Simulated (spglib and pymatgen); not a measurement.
Space group Fm-3m (No. 225); a = b = c = 8.9166 Å, α = β = γ = 90.00°

| atom | site | symmetry | x | y | z |
|---|---|---|---|---|---|
| K | 8c | -43m | 0.2500 | 0.2500 | 0.2500 |
| Na | 4b | m-3m | 0.5000 | 0.5000 | 0.5000 |
| Y | 4a | m-3m | 0.0000 | 0.0000 | 0.0000 |
| F | 24e | 4m.m | 0.0000 | 0.0000 | 0.2444 |

Expand the sites to the full conventional cell.

40 atoms, in fractional coordinates:

```csv
atom,x,y,z
K,0.2500,0.2500,0.2500
K,0.2500,0.2500,0.7500
K,0.2500,0.7500,0.2500
K,0.2500,0.7500,0.7500
K,0.7500,0.2500,0.2500
K,0.7500,0.2500,0.7500
K,0.7500,0.7500,0.2500
K,0.7500,0.7500,0.7500
Na,0.0000,0.0000,0.5000
Na,0.0000,0.5000,0.0000
Na,0.5000,0.0000,0.0000
Na,0.5000,0.5000,0.5000
Y,0.0000,0.0000,0.0000
Y,0.0000,0.5000,0.5000
Y,0.5000,0.0000,0.5000
Y,0.5000,0.5000,0.0000
F,0.0000,0.0000,0.2444
F,0.0000,0.0000,0.7556
F,0.0000,0.2444,0.0000
F,0.0000,0.2556,0.5000
F,0.0000,0.5000,0.2556
F,0.0000,0.5000,0.7444
F,0.0000,0.7444,0.5000
F,0.0000,0.7556,0.0000
F,0.2444,0.0000,0.0000
F,0.2444,0.5000,0.5000
F,0.2556,0.0000,0.5000
F,0.2556,0.5000,0.0000
F,0.5000,0.0000,0.2556
F,0.5000,0.0000,0.7444
F,0.5000,0.2444,0.5000
F,0.5000,0.2556,0.0000
F,0.5000,0.5000,0.2444
F,0.5000,0.5000,0.7556
F,0.5000,0.7444,0.0000
F,0.5000,0.7556,0.5000
F,0.7444,0.0000,0.5000
F,0.7444,0.5000,0.0000
F,0.7556,0.0000,0.0000
F,0.7556,0.5000,0.5000
```

Structure: Materials Project mp-13799, relaxed with DFT. Worked out with spglib and pymatgen to 0.01 Å.
